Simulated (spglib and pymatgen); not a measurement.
# TiNiO$_{3}$: one structure

```cif
data_Ni6O18Ti6
_chemical_formula_sum 'Ti6 Ni6 O18'
_space_group_name_H-M_alt 'R-3 :H'
_space_group_IT_number 148
_space_group_name_Hall '-R 3'
_cell_length_a 5.02857
_cell_length_b 5.02857
_cell_length_c 13.72587
_cell_angle_alpha 90.000
_cell_angle_beta 90.000
_cell_angle_gamma 120.000
loop_
_atom_site_label
_atom_site_type_symbol
_atom_site_symmetry_multiplicity
_atom_site_Wyckoff_symbol
_atom_site_fract_x
_atom_site_fract_y
_atom_site_fract_z
_atom_site_occupancy
Ti1 Ti 6 c 0.00000 0.00000 0.14383 1
Ni1 Ni 6 c 0.00000 0.00000 0.34946 1
O1 O 18 f 0.31379 0.01324 0.24737 1
```

Q: Which lines does a powder of this crystal give with Cu Kα radiation (λ = 1.54184 Å)?

A: Simulated powder pattern, Cu Kα, λ = 1.54184 Å (kinematic, ideal powder, no thermal factors, no anomalous dispersion; the 30 strongest lines at most, above 1 %, up to 2θ = 90°):

```csv
2θ (°),d (Å),I/Imax (%),hkl
19.40,4.575,3.8,(0003)
21.41,4.151,1.4,(1 0 -1 1)
24.20,3.677,40,(0 1 -1 2)
33.24,2.695,100,(1 0 -1 4)
35.71,2.514,80,(1 1 -2 0)
38.78,2.322,1.1,(0 1 -1 5)
39.39,2.288,3.3,(0006)
40.96,2.203,28,(1 1 -2 3)+(2 -1 -1 3)
42.01,2.151,1.2,(0 2 -2 1)
43.61,2.075,3.1,(2 0 -2 2)
49.58,1.839,39,(0 2 -2 4)
51.08,1.788,1.1,(1 0 -1 7)
54.21,1.692,63,(2 -1 -1 6)+(1 1 -2 6)
56.29,1.634,1.0,(2 1 -3 1)+(3 -1 -2 1)
57.59,1.601,3.9,(3 -2 -1 2)+(1 2 -3 2)
57.76,1.596,5.8,(0 1 -1 8)
62.59,1.484,33,(3 -1 -2 4)+(2 1 -3 4)
64.16,1.452,36,(3 0 -3 0)
67.72,1.384,1.0,(0 3 -3 3)+(3 0 -3 3)
69.79,1.348,1.8,(2 0 -2 8)
72.16,1.309,14,(1 0 -1 10)
72.49,1.304,3.6,(2 -1 -1 9)+(1 1 -2 9)
75.65,1.257,8.6,(2 2 -4 0)
77.95,1.226,4.4,(3 0 -3 6)+(0 3 -3 6)
78.98,1.212,2.2,(4 -2 -2 3)+(2 2 -4 3)
80.79,1.190,2.6,(3 1 -4 2)+(4 -1 -3 2)
80.94,1.188,2.9,(3 -2 -1 8)+(1 2 -3 8)
83.20,1.161,7.7,(0 2 -2 10)
85.17,1.139,10,(1 3 -4 4)+(4 -3 -1 4)
88.81,1.102,12,(2 2 -4 6)+(4 -2 -2 6)
```

Coordinates from mp-18732 of the Materials Project (computed, not measured). Analysis: spglib and pymatgen, 0.01 Å.
